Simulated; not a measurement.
A geometry optimisation was started from the structure below. [Al(Me)3(OH2)]+, multiplicity 4.

```xyz
16

Al     0.0928    -0.0997    -0.0998
C      1.1308     1.4048    -0.9704
H      1.7750     1.0255    -1.7358
H      1.7408     1.9618    -0.2475
H      0.4782     2.1490    -1.4630
C      1.1102    -1.1498     1.3606
H      1.4526    -0.5019     2.1769
H      1.9671    -1.6351     0.9584
H      0.4578    -1.9411     1.7791
C     -1.3563    -1.0105    -1.1329
H     -1.9699    -0.3978    -1.7585
H     -2.0304    -1.6534    -0.5046
H     -0.8738    -1.7454    -1.8566
O     -1.1077     0.9570     1.0237
H     -2.0175     0.9377     0.9603
H     -0.8498     1.6991     1.5102
```
Charge +1, spin multiplicity 4.

Method: PBE0/def2-TZVP, unrestricted.

After 66 energy evaluations the energy has fallen by 366.9 kJ/mol and it ends as a complex of C2H8AlO + CH3 (closest contact C10···H15 1.9 Å, total charge +1). Against the intended bonding: No longer counted as bonds: Al1–C10 (2.00 → 4.30 Å). The end point (Cs): minimum of the loosely bound pieces.

Final geometry:
```xyz
16

Al     0.9295    -0.5292    -0.1809
C      2.1666     1.1413    -0.4440
H      3.1828     0.7560    -0.4816
H      2.0166     1.8945     0.3242
H      1.7733     1.4265    -1.4253
C      1.5766    -0.6520     1.8096
H      1.4899     0.2957     2.3333
H      2.5936    -1.0344     1.7682
H      0.8424    -1.4006     2.1251
C     -3.1878    -0.7283    -1.4074
H     -3.4173     0.1864    -1.9412
H     -3.7647    -0.9788    -0.5249
H     -2.6662    -1.5209    -1.9319
O     -0.8240     0.2417    -0.0260
H     -1.6309    -0.1017    -0.5073
H     -1.0807     1.0041     0.5102
```

At this level the state lies 327.9 kJ/mol above the end found at multiplicity 2. At the end point <S²> = 3.76. On the way the run lingered on a plateau 26.62 kJ/mol above its end. Which piece holds the charge and spin is not read from the run. Distances between the pieces and their soft modes are only loosely converged. Bonds are judged by distance (1.2 times the sum of covalent radii, 1.32 for bridging hydrogen, 1.5 where pieces are held stiffly; atoms across a flat four-ring of two O, N, S or halogen bridges, and doubly bridged s-block atoms, are not joined).
